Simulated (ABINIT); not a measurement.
An input for ABINIT 10.8.3 (Diamond (Fd-3m, 2 atoms a cell)):

```
acell 3*1.0 Angstrom
rprim 
  -0.000000000000 1.783370000000 1.783370000000
  1.783370000000 -0.000000000000 1.783370000000
  1.783370000000 1.783370000000 0.000000000000
ntypat 1
znucl 6
natom 2
typat 1 1
xred 
  0.000000000000 0.000000000000 -0.000000000000
  0.250000000000 0.250000000000 0.250000000000
pp_dirpath "pseudos"
pseudos "C.upf"
ecut 37
ngkpt 6 6 6
nshiftk 1
shiftk 0 0 0
kptopt 1
chksymbreak 0
istwfk *1
occopt 1
irdwfk 1
optdriver 4
nband 56
gwcalctyp 28
ecutsigx 37
symsigma 0
nkptgw 16
kptgw 
  0.0000000000 0.0000000000 0.0000000000
  0.1666666667 0.0000000000 0.0000000000
  0.3333333333 0.0000000000 0.0000000000
  0.5000000000 0.0000000000 0.0000000000
  0.1666666667 0.1666666667 0.0000000000
  0.3333333333 0.1666666667 0.0000000000
  0.5000000000 0.1666666667 0.0000000000
  -0.3333333333 0.1666666667 0.0000000000
  -0.1666666667 0.1666666667 0.0000000000
  0.3333333333 0.3333333333 0.0000000000
  0.5000000000 0.3333333333 0.0000000000
  -0.3333333333 0.3333333333 0.0000000000
  0.5000000000 0.5000000000 0.0000000000
  0.5000000000 0.3333333333 0.1666666667
  -0.3333333333 0.3333333333 0.1666666667
  -0.3333333333 0.5000000000 0.1666666667
bdgw 
  1 14
  1 14
  1 14
  1 14
  1 14
  1 14
  1 14
  1 14
  1 14
  1 14
  1 14
  1 14
  1 14
  1 14
  1 14
  1 14
ecuteps 8
irdscr 1
ppmodel 1
irdqps 1
rhoqpmix 0.3
indata_prefix "in"
outdata_prefix "out"
tmpdata_prefix "tmp"
```

```sh
OMP_NUM_THREADS=1 mpirun -n 8 abinit run.abi > log
```

Q: Estimate wall time and host memory on 8 MPI ranks of Arm Neoverse V2, shared host.

It took 46 s; on shared hardware allow 23 s to 92 s. Peak host memory was 1.5 GiB.

[Paths, hosts, dates, memory and timing lines, banners, echoed tables and standing remarks are left out of the program output.]

[Logs are printed without paths, hosts, clocks, repeated set-up lines and the standing remarks that a program may print on its own settings, such as how far it seeks lower states.]

[Runs of the session that timed out or met a known fault of the program may be left out.]

[Hosts, paths, dates, database ids (printed as entryN), source tags and the programs' standing remarks are cut or masked in the printed files.]

[G0W0 gaps are taken among the corrected bands and points alone; a level outside them can change the order at an edge.]

[Where the unnamed code stands beside ABINIT at settings called matched, ABINIT's density can come from a denser mesh and the files from another edition; pairs whose starting gaps differed by over 0.03 eV were left out, so agreement reads better than it is.]
